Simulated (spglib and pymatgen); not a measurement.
```cif
data_K6O20S4V2
_chemical_formula_sum 'K6 V2 S4 O20'
_space_group_name_H-M_alt 'P21'
_space_group_IT_number 4
_space_group_name_Hall 'P 2yb'
_cell_length_a 7.53448
_cell_length_b 7.39517
_cell_length_c 10.23277
_cell_angle_alpha 90.000
_cell_angle_beta 103.741
_cell_angle_gamma 90.000
loop_
_space_group_symop_operation_xyz
  'x, y, z'
  '-x, y+1/2, -z'
loop_
_atom_site_label
_atom_site_type_symbol
_atom_site_symmetry_multiplicity
_atom_site_Wyckoff_symbol
_atom_site_fract_x
_atom_site_fract_y
_atom_site_fract_z
_atom_site_occupancy
K1 K 2 a 0.41810 0.11150 0.58930 1
K2 K 2 a 0.01300 0.84220 0.73020 1
K3 K 2 a 0.29020 0.41580 0.95100 1
V1 V 2 a 0.24610 0.84390 0.14680 1
S1 S 2 a 0.04910 0.81530 0.34350 1
S2 S 2 a 0.46330 0.15130 0.25370 1
O1 O 2 a 0.32780 0.08990 0.11920 1
O2 O 2 a 0.52190 0.48780 0.65930 1
O3 O 2 a 0.05230 0.98020 0.25720 1
O4 O 2 a 0.18710 0.69150 0.29290 1
O5 O 2 a 0.11820 0.85290 0.48640 1
O6 O 2 a 0.08050 0.81360 0.00970 1
O7 O 2 a 0.37720 0.30280 0.30860 1
O8 O 2 a 0.63360 0.20210 0.21820 1
O9 O 2 a 0.12920 0.22550 0.68990 1
O10 O 2 a 0.41930 0.71210 0.13040 1
```

Task: How many optical modes are there at Γ, of which symmetry, and which show in IR and Raman spectra?

Result: Point group 2, 32 atoms in the primitive cell, 96 modes. Γ = 48A + 48B. Acoustic: A + 2B. IR active: 47A + 46B. Raman active: 47A + 46B. Silent: none. (Labels as in phonopy's character tables, standard setting.)

Coordinates from mp-976313 of the Materials Project (computed, not measured). (spglib and pymatgen; tolerance 0.01 Å.)
